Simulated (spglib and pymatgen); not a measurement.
# K3NaFeCl6: a form to analyse

A powder of K3NaFeCl6 is trigonal.

Simulated powder pattern, Ag Kα, λ = 0.560885 Å (kinematic, ideal powder, no thermal factors, no anomalous dispersion; the 18 strongest lines at most, above 1 %, up to 2θ = 30°):

| 2θ (°) | I/Imax (%) |
|---|---|
| 5.00 | 88 |
| 5.46 | 79 |
| 9.72 | 17 |
| 10.01 | 37 |
| 10.93 | 39 |
| 11.41 | 100 |
| 12.03 | 37 |
| 12.46 | 85 |
| 13.94 | 12 |
| 14.84 | 89 |
| 15.04 | 19 |
| 16.43 | 30 |
| 19.28 | 21 |
| 20.09 | 37 |
| 20.84 | 16 |
| 21.97 | 14 |
| 24.19 | 14 |
| 25.07 | 14 |

### Question
Assign Miller indices and find the cell.

### Answer
Centring R, a = b = 12.861 Å, c = 6.935 Å, α = β = 90.00°, γ = 120.00°. Lines: 5.00° (1 1 -2 0), 5.46° (1 0 -1 1), 9.72° (0 1 -1 2), 10.01° (2 2 -4 0), 10.93° (2 0 -2 2), 11.41° (1 3 -4 1), 12.03° (1 2 -3 2), 12.46° (4 0 -4 1), 13.94° (0003), 14.84° (0 4 -4 2), 15.04° (3 3 -6 0), 16.43° (3 0 -3 3)+(0 3 -3 3), 19.28° (4 1 -5 3)+(1 4 -5 3), 20.09° (4 4 -8 0), 20.84° (7 0 -7 1)+(3 5 -8 1), 21.97° (4 0 -4 4), 24.19° (2 4 -6 4), 25.07° (8 0 -8 2). The structure behind the pattern has space group R-3m, hexagonal axes (No. 166); the lines alone need not fix it.

The structure is the DFT-relaxed one (GGA, GGA+U or r2SCAN) of Materials Project entry mp-752477. By spglib and pymatgen, symprec 0.01 Å.
